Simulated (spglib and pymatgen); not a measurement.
# Bi₄RuBr₂ in C2/m

Space group C2/m (No. 12); a = 16.428 Å, b = 6.842 Å, c = 11.100 Å, α = γ = 90.00°, β = 131.01°

| atom | site | symmetry | x | y | z |
|---|---|---|---|---|---|
| Bi | 4i | m | 0.0550 | 0.5000 | 0.3714 |
| Bi | 4i | m | 0.3374 | 0.0000 | 0.2805 |
| Bi | 4i | m | 0.1728 | 0.0000 | 0.5752 |
| Bi | 4i | m | 0.0824 | 0.0000 | 0.7737 |
| Ru | 4h | 2 | 0.5000 | 0.2912 | 0.5000 |
| Br | 4i | m | 0.1113 | 0.0000 | 0.2539 |
| Br | 4i | m | 0.1820 | 0.5000 | 0.0670 |

Question: Expand the sites to the full conventional cell.

Answer: 28 atoms, in fractional coordinates:

| atom | x | y | z |
|---|---|---|---|
| Bi | 0.0550 | 0.5000 | 0.3714 |
| Bi | 0.4450 | 0.0000 | 0.6286 |
| Bi | 0.5550 | 0.0000 | 0.3714 |
| Bi | 0.9450 | 0.5000 | 0.6286 |
| Bi | 0.1626 | 0.5000 | 0.7195 |
| Bi | 0.3374 | 0.0000 | 0.2805 |
| Bi | 0.6626 | 0.0000 | 0.7195 |
| Bi | 0.8374 | 0.5000 | 0.2805 |
| Bi | 0.1728 | 0.0000 | 0.5752 |
| Bi | 0.3272 | 0.5000 | 0.4248 |
| Bi | 0.6728 | 0.5000 | 0.5752 |
| Bi | 0.8272 | 0.0000 | 0.4248 |
| Bi | 0.0824 | 0.0000 | 0.7737 |
| Bi | 0.4176 | 0.5000 | 0.2263 |
| Bi | 0.5824 | 0.5000 | 0.7737 |
| Bi | 0.9176 | 0.0000 | 0.2263 |
| Ru | 0.0000 | 0.2088 | 0.5000 |
| Ru | 0.0000 | 0.7912 | 0.5000 |
| Ru | 0.5000 | 0.2912 | 0.5000 |
| Ru | 0.5000 | 0.7088 | 0.5000 |
| Br | 0.1113 | 0.0000 | 0.2539 |
| Br | 0.3887 | 0.5000 | 0.7461 |
| Br | 0.6113 | 0.5000 | 0.2539 |
| Br | 0.8887 | 0.0000 | 0.7461 |
| Br | 0.1820 | 0.5000 | 0.0670 |
| Br | 0.3180 | 0.0000 | 0.9330 |
| Br | 0.6820 | 0.0000 | 0.0670 |
| Br | 0.8180 | 0.5000 | 0.9330 |

Structure: Materials Project mp-541772, relaxed with DFT. (spglib and pymatgen; tolerance 0.01 Å.)
